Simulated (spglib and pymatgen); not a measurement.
Space group P2₁/c (No. 14); a = 10.4061 Å, b = 6.8231 Å, c = 10.5749 Å, α = γ = 90.00°, β = 102.91°

```json
[
 {"atom": "Si", "site": "4e", "symmetry": "1", "x": "0.2494", "y": "0.0755", "z": "0.1430"},
 {"atom": "Br", "site": "4e", "symmetry": "1", "x": "0.0838", "y": "0.9268", "z": "0.2000"},
 {"atom": "Br", "site": "4e", "symmetry": "1", "x": "0.7015", "y": "0.0789", "z": "0.0222"},
 {"atom": "Br", "site": "4e", "symmetry": "1", "x": "0.4216", "y": "0.0736", "z": "0.3065"},
 {"atom": "Br", "site": "4e", "symmetry": "1", "x": "0.1938", "y": "0.3796", "z": "0.0885"}
]
```

Problem. Expand the sites to the full conventional cell.

Solution. 20 atoms, in fractional coordinates:

```json
[
 {"atom": "Si", "x": "0.2494", "y": "0.0755", "z": "0.1430"},
 {"atom": "Si", "x": "0.2494", "y": "0.4245", "z": "0.6430"},
 {"atom": "Si", "x": "0.7506", "y": "0.5755", "z": "0.3570"},
 {"atom": "Si", "x": "0.7506", "y": "0.9245", "z": "0.8570"},
 {"atom": "Br", "x": "0.0838", "y": "0.5732", "z": "0.7000"},
 {"atom": "Br", "x": "0.0838", "y": "0.9268", "z": "0.2000"},
 {"atom": "Br", "x": "0.9162", "y": "0.0732", "z": "0.8000"},
 {"atom": "Br", "x": "0.9162", "y": "0.4268", "z": "0.3000"},
 {"atom": "Br", "x": "0.2985", "y": "0.5789", "z": "0.4778"},
 {"atom": "Br", "x": "0.2985", "y": "0.9211", "z": "0.9778"},
 {"atom": "Br", "x": "0.7015", "y": "0.0789", "z": "0.0222"},
 {"atom": "Br", "x": "0.7015", "y": "0.4211", "z": "0.5222"},
 {"atom": "Br", "x": "0.4216", "y": "0.0736", "z": "0.3065"},
 {"atom": "Br", "x": "0.4216", "y": "0.4264", "z": "0.8065"},
 {"atom": "Br", "x": "0.5784", "y": "0.5736", "z": "0.1935"},
 {"atom": "Br", "x": "0.5784", "y": "0.9264", "z": "0.6935"},
 {"atom": "Br", "x": "0.1938", "y": "0.1204", "z": "0.5885"},
 {"atom": "Br", "x": "0.1938", "y": "0.3796", "z": "0.0885"},
 {"atom": "Br", "x": "0.8062", "y": "0.6204", "z": "0.9115"},
 {"atom": "Br", "x": "0.8062", "y": "0.8796", "z": "0.4115"}
]
```

Coordinates from mp-574086 of the Materials Project (computed, not measured). Worked out with spglib and pymatgen to 0.01 Å.
